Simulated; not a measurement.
## Structural relaxation of random alloy of the zinc-blende GaP-InP line, x = 0.625 (64 atoms)

Aim: bring random alloy of the zinc-blende GaP-InP line, x = 0.625 (64 atoms) to a nearby minimum of the energy and see what moves.

Calculated with an electronic-structure code; Kohn-Sham DFT, PBE, PAW (set soft_2), plane waves.

## 1. The starting structure

The cell holds 64 atoms: 12 Ga, 32 P and 20 In. Cell: a = 11.582 Å, b = 11.582 Å, c = 11.582 Å, α = 90.0°, β = 90.0°, γ = 90.0°. It derives from GaP (zinc-blende GaP-InP) and InP, repeated 2×2×2. Zinc-blende GaP-InP: 64 atoms, 20 of 32 Ga sites given to In at random, cell and internal coordinates interpolated linearly between the end members (Vegard's rule); not relaxed, displaced by a Gaussian of 0.02 Å. Lattice constants are starting values near those of PBE.

Limits known from the start: The host structure and its lattice constant were typed by rule, without a check against the phase diagram. Only the Γ point is sampled in the main run, in a cell whose shortest periodic width is 12 Å.

## 2. Single point at the start

The forces at the start show how far the geometry lies from a minimum of this functional.

input.yaml

```yaml
crystal:
  lattice:
    - [11.5825, 0.0, 0.0]
    - [0.0, 11.5825, 0.0]
    - [0.0, 0.0, 11.5825]
  atoms:
    - { symbol: Ga, position: [0.0028, 0.99894, 0.99909] }
    - { symbol: P, position: [0.12315, 0.12649, 0.12103] }
    - { symbol: In, position: [0.00301, 0.24869, 0.25055] }
    - { symbol: P, position: [0.12457, 0.37752, 0.37144] }
    - { symbol: In, position: [0.24944, 0.99934, 0.25196] }
    - { symbol: P, position: [0.3731, 0.1247, 0.37348] }
    - { symbol: In, position: [0.25007, 0.25101, 0.9981] }
    - { symbol: P, position: [0.37698, 0.37656, 0.12587] }
    - { symbol: In, position: [0.00156, 0.99882, 0.49979] }
    - { symbol: P, position: [0.12338, 0.12454, 0.62592] }
    - { symbol: Ga, position: [0.99881, 0.24931, 0.74881] }
    - { symbol: P, position: [0.12354, 0.37384, 0.87498] }
    - { symbol: In, position: [0.24807, 0.0004, 0.75287] }
    - { symbol: P, position: [0.37628, 0.12467, 0.87347] }
    - { symbol: In, position: [0.24871, 0.25292, 0.50009] }
    - { symbol: P, position: [0.3739, 0.37533, 0.62863] }
    - { symbol: Ga, position: [0.00021, 0.50107, 0.00052] }
    - { symbol: P, position: [0.12439, 0.62303, 0.1244] }
    - { symbol: Ga, position: [0.99964, 0.75101, 0.25145] }
    - { symbol: P, position: [0.12661, 0.87549, 0.37653] }
    - { symbol: In, position: [0.2487, 0.50216, 0.25089] }
    - { symbol: P, position: [0.37449, 0.62584, 0.37487] }
    - { symbol: In, position: [0.25195, 0.75262, 0.00377] }
    - { symbol: P, position: [0.37259, 0.87251, 0.12413] }
    - { symbol: In, position: [0.00028, 0.50151, 0.50055] }
    - { symbol: P, position: [0.12151, 0.62447, 0.62643] }
    - { symbol: In, position: [0.0004, 0.75132, 0.74962] }
    - { symbol: P, position: [0.12465, 0.87532, 0.87571] }
    - { symbol: In, position: [0.25034, 0.50021, 0.74884] }
    - { symbol: P, position: [0.37565, 0.62521, 0.87695] }
    - { symbol: Ga, position: [0.25207, 0.75032, 0.49935] }
    - { symbol: P, position: [0.3739, 0.87573, 0.62513] }
    - { symbol: Ga, position: [0.49941, 8.0e-05, 0.99893] }
    - { symbol: P, position: [0.62621, 0.12423, 0.12711] }
    - { symbol: In, position: [0.5007, 0.25102, 0.24811] }
    - { symbol: P, position: [0.62529, 0.37628, 0.37335] }
    - { symbol: In, position: [0.74954, 6.0e-05, 0.24763] }
    - { symbol: P, position: [0.87554, 0.12646, 0.37352] }
    - { symbol: In, position: [0.75061, 0.24773, 0.99993] }
    - { symbol: P, position: [0.87221, 0.37694, 0.12571] }
    - { symbol: In, position: [0.49996, 0.99866, 0.5022] }
    - { symbol: P, position: [0.6284, 0.12179, 0.62713] }
    - { symbol: In, position: [0.50281, 0.25058, 0.74793] }
    - { symbol: P, position: [0.62649, 0.37469, 0.87396] }
    - { symbol: Ga, position: [0.74788, 0.00095, 0.75137] }
    - { symbol: P, position: [0.87392, 0.1259, 0.87302] }
    - { symbol: In, position: [0.75138, 0.25008, 0.49968] }
    - { symbol: P, position: [0.87482, 0.3765, 0.6263] }
    - { symbol: In, position: [0.50091, 0.50024, 0.00013] }
    - { symbol: P, position: [0.62607, 0.6254, 0.12618] }
    - { symbol: Ga, position: [0.49946, 0.7458, 0.25179] }
    - { symbol: P, position: [0.62878, 0.87576, 0.37483] }
    - { symbol: Ga, position: [0.74976, 0.49979, 0.25003] }
    - { symbol: P, position: [0.87306, 0.62411, 0.37328] }
    - { symbol: Ga, position: [0.75043, 0.74949, 0.00086] }
    - { symbol: P, position: [0.8747, 0.8767, 0.12537] }
    - { symbol: In, position: [0.50378, 0.49673, 0.49888] }
    - { symbol: P, position: [0.62656, 0.62937, 0.62457] }
    - { symbol: Ga, position: [0.50008, 0.74961, 0.7523] }
    - { symbol: P, position: [0.6245, 0.87617, 0.87445] }
    - { symbol: Ga, position: [0.7478, 0.50054, 0.75087] }
    - { symbol: P, position: [0.87723, 0.62481, 0.87393] }
    - { symbol: In, position: [0.75097, 0.75042, 0.50048] }
    - { symbol: P, position: [0.87487, 0.877, 0.62564] }
kpoints:
  mp_grid: { grid: [1, 1, 1] }
hamiltonian:
  xc: pbe
scf:
  occupations: { method: fermi_dirac, width: 0.025 }
output:
  forces: true
```

The run is started by

```
$ dft run input.yaml --threads 4 --pin off --max-ram 8192MiB --backend cpu --events-out ev --progress --plain --runs-dir out
```

Numbers of over 12 decimals in the logs are rounded to 6 here.

The log of the run:

```text
Engine: dft, aarch64-unknown-linux-gnu
Pseudopotentials: kind: paw
Pseudopotential: Ga, paw, valence charge 13, recommended cutoff 420 eV (normal), Ga.paw
Pseudopotential: P, paw, valence charge 5, recommended cutoff 420 eV (normal), P.paw
Pseudopotential: In, paw, valence charge 13, recommended cutoff 420 eV (normal), In.paw
[... 5 lines on functional and potentials left out ...]
Crystal: 64 atoms, lattice volume = 1553.842 Å³
Basis set: ecut = 420 eV, 30551 PW (Γ), exchange–correlation on 160×160×160 points (8 copies of the dense FFT grid, shifted against one another)
Bands: 352, of which v1, the nominal top of the filled ones, is band 288 counted from 1 (287 counted from 0)
Symmetry: 1 space group operations
Space group: P1 (ITA 1), of the structure as read, at distance tolerance 1.2e-4 Å
k-points: 1
[... 7 lines on functional and potentials left out ...]
Initial density: superposition of atomic densities (neutral atoms: chi_scale 0, normalization atom), corrected by the library's trained network
Initial wavefunctions: pseudopotential atomic-orbital guess
Functional: x = pbe(κ = 0.804, μ = 0.219515), c = pbe(β = 0.066725)
SCF iter   1: F=—  HF=-181546.588518 eV  |F-HF|=—  |Δ(HF+E_count)|=         —  Δρ=1.18e-3  dr2=2.63e-2  ethr=1.77e-3  ⟨swp⟩=8.0  Hψ=1568  notcnv=0  defer=24
preconditioner: auto → Resta (q_TF=auto, 2.312 Å⁻¹)  ε∞=3.8  [insulator: Δε(μ)=0.648 eV  Ē_g=13.424 eV  σ=0.025 eV  W_gap=1.00  n_scr=340 (ndim 8)  ℏωp=22.6 eV  f_vac=0.023  D(μ)=0.00/eV (n_scr^D=0)  ε∞_Penn≈3.8]
SCF iter   2: F=—  HF=-181546.549143 eV  |F-HF|=—  |Δ(HF+E_count)|=   3.94e-2  Δρ=5.00e-4  dr2=4.89e-3  ethr=4.56e-6  ⟨swp⟩=3.0  Hψ=763  notcnv=0  defer=58
SCF iter   3: F=—  HF=-181546.549863 eV  |F-HF|=—  |Δ(HF+E_count)|=   7.20e-4  Δρ=2.51e-4  dr2=7.27e-4  ethr=8.49e-7  ⟨swp⟩=2.0  Hψ=581  notcnv=0  defer=39
automatic band count: iteration 3 solves 333 bands in place of 352: the levels show a gap, and the empty bands left out lie too high to hold charge; the band table lists the bands solved (type scf.n_extra_bands for more)
SCF iter   4: F=—  HF=-181546.549600 eV  |F-HF|=—  |Δ(HF+E_count)|=   2.63e-4  Δρ=8.53e-5  dr2=1.56e-4  ethr=1.26e-7  ⟨swp⟩=2.0  Hψ=581  notcnv=0  defer=39
SCF iter   5: F=—  HF=-181546.549679 eV  |F-HF|=—  |Δ(HF+E_count)|=   7.83e-5  Δρ=2.54e-5  dr2=1.59e-5  ethr=2.71e-8  ⟨swp⟩=2.0  Hψ=421  notcnv=0  defer=39
SCF iter   6: F=—  HF=-181546.549344 eV  |F-HF|=—  |Δ(HF+E_count)|=   3.35e-4  Δρ=9.34e-6  dr2=2.70e-6  ethr=2.75e-9  ⟨swp⟩=3.0  Hψ=709  notcnv=0  defer=39
SCF iter   7: F=—  HF=-181546.549346 eV  |F-HF|=—  |Δ(HF+E_count)|=   1.99e-6  Δρ=3.31e-6  dr2=2.90e-7  ethr=4.69e-10  ⟨swp⟩=2.0  Hψ=579  notcnv=0  defer=39
SCF iter   8: F=-181546.549346 eV  HF=-181546.549346 eV  |F-HF|=8.65e-8  |Δ(HF+E_count)|=   2.36e-7  Δρ=1.83e-6  dr2=5.10e-8  ethr=1.74e-11  ⟨swp⟩=5.0  Hψ=1199  notcnv=0
SCF 1 converged in 8 iterations: F = -181546.549346 eV  dr2 = 5.10e-8
  greatest PAW one-centre occupation: 0.995 electrons in one spin orbital (limit 2), on the Ga atom at site 50 (counted from 0), in its partial waves of l = 2
SCF converged after 8 iterations
Free energy (F): -181546.549346 eV
Harris-Foulkes:  -181546.549346 eV  (|F-HF|=8.65e-8)
Internal energy: -181546.549341 eV  (E = F + TS)
E sigma→0 (E₀):  -181546.549343 eV
Entropy (-TS):   -0.000006 eV (-0.000 meV/atom)
Fermi energy:    6.936267 eV
--- Per-component energies (eV) ---
  E_band       = -1972.589386
  E_kinetic    = 8489.905430
  E_local      = -55395.873951  (includes V_loc(G=0)·N_el)
  E_nonlocal   = 13542.397164
  E_hartree    = 23653.093598
  E_xc         = -7083.196252
  E_vxc        = -4602.056600  (∫ρ·V_xc dr)
  E_paw        = -125225.859817  (= ΣΔE_a)
  E_vpaw       = -11313.145108  (= ΣTr[D̂ρ^β])
  E_aug_tail   = -0.000801  (compensation charges beyond the density's cutoff)
  E_ewald      = -39527.014711
  E_smearing   = -0.000006  (= −TS)
  E_closure    = -0.000000  (closes the sum)
  Σ components = -181546.549346   (vs F -181546.549346, Δ=0.00e0)
--- Forces (eV/Å), atoms counted from 1 ---
  atom   1  Ga    -0.29539907     0.08140632    -0.08133028
  atom   2  P     -0.29231731    -1.00088060    -0.36076770
  atom   3  In    -0.43375242     0.27614842    -0.31180682
  atom   4  P      0.02513740    -0.13432467     0.50704327
  atom   5  In    -0.08773727     0.10666283    -0.57084087
  atom   6  P      0.32503544     0.23326864     0.34872243
  atom   7  In     0.22909346    -0.01600847     0.12582995
  atom   8  P     -0.37625654    -0.02265397    -0.12060769
  atom   9  In    -0.36373696     0.22232823     0.03260599
  atom  10  P     -0.45617903     0.87743253     0.55548108
  atom  11  Ga    -0.05455869     0.05322587     0.07012246
  atom  12  P     -1.28403689     0.21157390    -0.15185962
  atom  13  In     0.08467426    -0.01266924    -0.18617746
  atom  14  P      0.72920541    -0.47781946     0.77228446
[...]
atom  63  In     0.20441272     0.16740898    -0.11799408
  atom  64  P     -0.71314831     0.59628574     0.68475683
  max |Σ_I F_I| component: 7.60e-6 eV/Å
```

Elapsed: 14 s, on 4 threads of Arm Neoverse V1, shared host; peak memory 1.8 GiB; 52 s of CPU time.

Reading the cycles: dr2 is the Hartree energy of the density residual (eV), the measure of convergence; HF is the Harris–Foulkes estimate of the energy, which meets the free energy F at convergence.

Numbers from this run:

```yaml
free_energy: -181546.5493 eV
free_energy_per_atom: -2836.6648 eV/atom
scf_cycles: 8
r_m_s_force_component: 0.5157 eV/Å
longest_force: 2.078 eV/Å
fermi_energy: 6.936 eV
```

The r.m.s. force component of 0.52 eV/Å sets the starting point.

Length of the force by element:

```csv
element,coordination,atoms,mean length of the force (eV/Å),spread,least,most
Ga,all,12,0.230,0.0988,0.104,0.462
In,all,20,0.375,0.196,0.113,0.897
P,all,32,1.13,0.422,0.193,2.08
```

## 3. Cell and atoms relaxed

Cell and atoms are freed together, to release stress as well as forces.

input.yaml: that of step 2 with these lines changed.

```diff
@@ -15 +15,5 @@
   forces: true
+relax:
+  f_tol: 0.04
+  max_steps: 150
+  cell: {}
```

The log of the run:

```text
[...]
Crystal: 64 atoms, lattice volume = 1553.842 Å³
Basis set: ecut = 420 eV, 30551 PW (Γ), exchange–correlation on 160×160×160 points (8 copies of the dense FFT grid, shifted against one another)
Bands: 352, of which v1, the nominal top of the filled ones, is band 288 counted from 1 (287 counted from 0)
Symmetry: 1 space group operations
[...]
k-points: 1
[...]
SCF iter   1: F=—  HF=-181546.588517 eV  |F-HF|=—  |Δ(HF+E_count)|=         —  Δρ=1.18e-3  dr2=2.63e-2  ethr=1.77e-3  ⟨swp⟩=8.0  Hψ=1568  notcnv=0  defer=24
[...]
SCF iter   8: F=-181546.549346 eV  HF=-181546.549346 eV  |F-HF|=8.66e-8  |Δ(HF+E_count)|=   2.36e-7  Δρ=1.83e-6  dr2=5.13e-8  ethr=1.74e-11  ⟨swp⟩=4.0  Hψ=1215  notcnv=0
SCF 1 converged in 8 iterations: F = -181546.549346 eV  dr2 = 5.13e-8
[...]
relax step   1: F+E_penalty+E_count = -181546.54934618 eV  Δ(F+E_penalty+E_count) = +0.000e0 eV  max|allowed force component| = 1.910e0 eV/Å  Δτ_max = 0.0000 Å  P = +0.964 GPa  Ω = 1553.842 Å³  (8 SCF iters, dr2 threshold 1.00e-7 eV, accepted)
[...]
relax step   2: F+E_penalty+E_count = -181549.33921410 eV  Δ(F+E_penalty+E_count) = -2.790e0 eV  max|allowed force component| = 1.721e-1 eV/Å  Δτ_max = 0.1968 Å  P = -0.846 GPa  Ω = 1575.566 Å³  energy of the carried Pulay correction = -4.625e-3 eV  (8 SCF iters, dr2 threshold 6.40e-6 eV, accepted)
[...]
relax step   3: F+E_penalty+E_count = -181549.44053012 eV  Δ(F+E_penalty+E_count) = -1.013e-1 eV  max|allowed force component| = 4.027e-2 eV/Å  Δτ_max = 0.0289 Å  P = +0.029 GPa  Ω = 1554.600 Å³  energy of the carried Pulay correction = -1.625e-4 eV  (6 SCF iters, dr2 threshold 2.15e-6 eV, accepted)
[...]
relax step   4: F+E_penalty+E_count = -181549.44217320 eV  Δ(F+E_penalty+E_count) = -1.643e-3 eV  max|allowed force component| = 3.697e-3 eV/Å  Δτ_max = 0.0070 Å  P = -0.001 GPa  Ω = 1555.124 Å³  energy of the carried Pulay correction = -2.747e-4 eV  (6 SCF iters, dr2 threshold 1.01e-7 eV, accepted)
[...]
relax step   5: F+E_penalty+E_count = -181549.44217294 eV  Δ(F+E_penalty+E_count) = +2.510e-7 eV  max|allowed force component| = 3.710e-3 eV/Å  Δτ_max = 0.0000 Å  P = -0.001 GPa  Ω = 1555.124 Å³  stress off target by 6.53e-3 GPa  SCF on the basis re-selected at this cell (its energy is not comparable with the rows above)  (6 SCF iters)
basis re-selected at this cell: Δ(F+E_penalty+E_count) = +2.510e-7 eV, ΔP = -0.000 GPa vs the last step (what re-selecting the basis moved, of the pressure what is left beyond the Pulay correction that the steps carried, after the strain that the cell walked since its last selection, [...]
SCF converged after 6 iterations
Free energy (F): -181549.442173 eV
[...]
Internal energy: -181549.442168 eV  (E = F + TS)
E sigma→0 (E₀):  -181549.442171 eV
Entropy (-TS):   -0.000004 eV (-0.000 meV/atom)
Fermi energy:    6.916639 eV
[...]
--- Forces (eV/Å), atoms counted from 1 ---
  atom   1  Ga    -0.00125581    -0.00090373     0.00095714
  atom   2  P      0.00046675    -0.00125798    -0.00004009
  atom   3  In     0.00122603     0.00218074     0.00082754
  atom   4  P     -0.00151206    -0.00047463    -0.00066609
  atom   5  In     0.00192715    -0.00003610     0.00072490
  atom   6  P      0.00035151    -0.00044195    -0.00156596
  atom   7  In    -0.00079968     0.00061954     0.00241796
  atom   8  P     -0.00038990    -0.00334816    -0.00246175
  atom   9  In     0.00128650     0.00141974    -0.00144438
  atom  10  P      0.00057309    -0.00200971     0.00201871
  atom  11  Ga     0.00017385     0.00109485     0.00003889
  atom  12  P      0.00054829     0.00004258    -0.00083012
  atom  13  In     0.00058404    -0.00188767    -0.00129978
  atom  14  P     -0.00165881     0.00083184    -0.00017783
[...]
atom  63  In    -0.00131290    -0.00049194    -0.00034586
  atom  64  P      0.00067515    -0.00034554    -0.00110283
  max |Σ_I F_I| component: 1.10e-6 eV/Å
--- Stress (GPa, compression-positive) ---
       -0.000586       0.004429      -0.001972
        0.004429      -0.001034       0.001386
       -0.001972       0.001386      -0.002172
  P = ⅓ Tr σ = -0.0013 GPa (-0.013 kbar)
--- Relaxed structure (4 steps of the walk, 4 accepted, 1 SCFs on fresh bases) ---
  F+E_penalty+E_count = -181549.44217294 eV   max|allowed force component| = 3.710e-3 eV/Å   (the final SCF, on the basis selected at the relaxed cell)
  cell:  # Å, volume = 1555.1238 Å³
    - [11.583586, 0.000532865, 0.000388602]
    - [0.000532865, 11.589692, 0.000895233]
    - [0.000388602, 0.000895233, 11.583773]
  atoms:
    - { symbol: Ga, position: [-0.00398075, 0.996834, 0.997232] }
    - { symbol: P, position: [0.115524, 0.114791, 0.117998] }
    - { symbol: In, position: [-0.00292534, 0.251881, 0.244986] }
    - { symbol: P, position: [0.124437, 0.375469, 0.374120] }
[...]
- { symbol: P, position: [0.866520, 0.879784, 0.632182] }
```

Wall time 74 s (4 threads); peak memory 1.9 GiB; 4.7 min of CPU time.

The steps of the relaxation:

```csv
step,energy less that of the first step (eV),largest force component (eV/Å),pressure (GPa),volume (Å³)
1,0.0000,1.9104,0.96,1553.84
2,-2.7899,0.1721,-0.85,1575.57
3,-2.8912,0.0403,0.03,1554.60
4,-2.8928,0.0037,0.00,1555.12
5*,-2.8928,0.0037,0.00,1555.12
```

Relaxation steps marked * repeat the geometry before them on a plane-wave basis chosen anew for their cell, so energy and pressure can jump there.

```csv
cell as run,before,after,change
a (Å),11.582,11.584,+0.0 %
b (Å),11.582,11.590,+0.1 %
c (Å),11.582,11.584,+0.0 %
volume (Å³/atom),24.28,24.30,+0.1 %
```

The atoms that moved most (Å, as changes of fractional coordinates times the final cell):

```csv
atom,dx,dy,dz,length
P24,0.211,0.011,-0.002,0.211
P58,0.020,-0.046,0.187,0.194
P20,-0.041,-0.177,-0.030,0.184
P26,0.097,0.117,-0.098,0.181
P32,0.004,-0.176,0.021,0.177
P12,-0.166,0.050,0.024,0.175
P56,0.080,-0.106,-0.112,0.173
P14,0.084,-0.101,0.111,0.172
```

The relaxation changed the energy by -45.2 meV/atom, and atoms moved by 0.12 Å r.m.s., 0.21 Å at most.

## 4. Distances and neighbours after relaxation

Bonds before and after, by the cutoffs listed below:

```csv
pair,bonds before,bonds after,mean before (Å),mean after (Å),spread before (Å),spread after (Å)
P-In,80,80,2.509,2.565,0.027,0.016
P-Ga,48,48,2.506,2.420,0.026,0.024
```

Density 4.40 g/cm³, 24.30 Å³ an atom.

g(r), total and by pair (bins of 0.2 Å):

```csv
r (Å),total,P-P,P-In,P-Ga,In-In,In-Ga,Ga-Ga
2.30,0.48,0.00,0.00,2.57,0.00,0.00,0.00
2.50,5.58,0.00,11.45,10.65,0.00,0.00,0.00
2.70,0.09,0.00,0.28,0.00,0.00,0.00,0.00
2.90,0.00,0.00,0.00,0.00,0.00,0.00,0.00
3.10,0.00,0.00,0.00,0.00,0.00,0.00,0.00
3.30,0.00,0.00,0.00,0.00,0.00,0.00,0.00
3.50,0.00,0.00,0.00,0.00,0.00,0.00,0.00
3.70,0.00,0.00,0.00,0.00,0.00,0.00,0.00
3.90,1.31,4.32,0.00,0.00,0.39,0.49,3.81
4.10,4.61,6.05,0.00,0.00,12.54,12.65,10.98
4.30,1.00,3.47,0.00,0.00,0.86,0.43,0.00
4.50,0.09,0.00,0.28,0.00,0.00,0.00,0.00
4.70,2.34,0.00,4.33,5.25,0.00,0.00,0.00
4.90,2.46,0.00,5.07,4.67,0.00,0.00,0.00
5.10,0.14,0.00,0.34,0.19,0.00,0.00,0.00
5.30,0.00,0.00,0.00,0.00,0.00,0.00,0.00
5.50,0.08,0.31,0.00,0.00,0.00,0.00,0.00
5.70,0.90,1.48,0.00,0.00,1.98,2.44,1.58
5.90,0.71,1.50,0.00,0.00,1.35,1.27,1.49
6.10,0.67,0.17,1.10,1.54,0.00,0.00,0.00
6.30,1.59,0.00,3.13,3.28,0.00,0.00,0.00
6.50,0.69,0.00,1.58,1.04,0.00,0.00,0.00
6.70,0.01,0.03,0.00,0.00,0.00,0.00,0.00
6.90,0.86,2.54,0.00,0.00,0.51,0.69,2.65
7.10,3.08,4.79,0.00,0.00,7.68,7.95,5.60
7.30,1.02,1.79,0.66,0.87,0.77,0.98,0.33
7.50,1.70,0.09,3.40,3.29,0.00,0.00,0.00
7.70,0.69,0.00,1.40,1.31,0.00,0.00,0.00
```

Bonds by pair of elements; cutoffs follow the first minimum of g(r), held within bounds set by covalent radii, and pairs that aren't listed don't count as bonded:

```csv
pair A-B,cutoff (Å),bonds,mean length (Å),spread (Å),shortest (Å),B about A,A about B
P-In,2.98,80,2.56,0.016,2.53,2.5,4
P-Ga,2.88,48,2.42,0.024,2.37,1.5,4
```

How many atoms have how many bonded neighbours:

```csv
element,mean,4
Ga,4,12
In,4,20
P,4,32
```

Bond angles (no mean is given where the spread exceeds 20°):

```csv
angle,count,mean (°),spread (°)
P-In-P,120,110,2.5
Ga-P-In,88,110,2.4
In-P-In,76,108,2.4
P-Ga-P,72,110,2.2
Ga-P-Ga,28,112,2.1
```

Rings of the network by King's shortest-path rule, up to 12 atoms, one path for each pair of neighbours; H, halogens, alkali and alkaline-earth atoms are left out, and the last column divides by all other atoms, bonded or not:

```csv
ring size (atoms),rings,per network atom
6,127,1.98
```

First main peaks of g(r), for some of the pairs, lie near 4.16 Å (P-P), 2.57 Å (P-In), 2.42 Å (P-Ga), 4.13 Å (In-In), 4.09 Å (In-Ga) and 4.03 Å (Ga-Ga). By these cutoffs all Ga atoms have 4, all In atoms have 4 and all P atoms have 4 bonded neighbours. The P-In-P angle averages 110° with a spread of 2°. All rings counted have 6 atoms.

[end of part 1 of 3]

[Logs are printed without paths, hosts, clocks, repeated set-up lines and the standing remarks that a program may print on its own settings, such as how far it seeks lower states.]

[Hosts, paths, dates, database ids (printed as entryN), source tags and the programs' standing remarks are cut or masked in the printed files.]
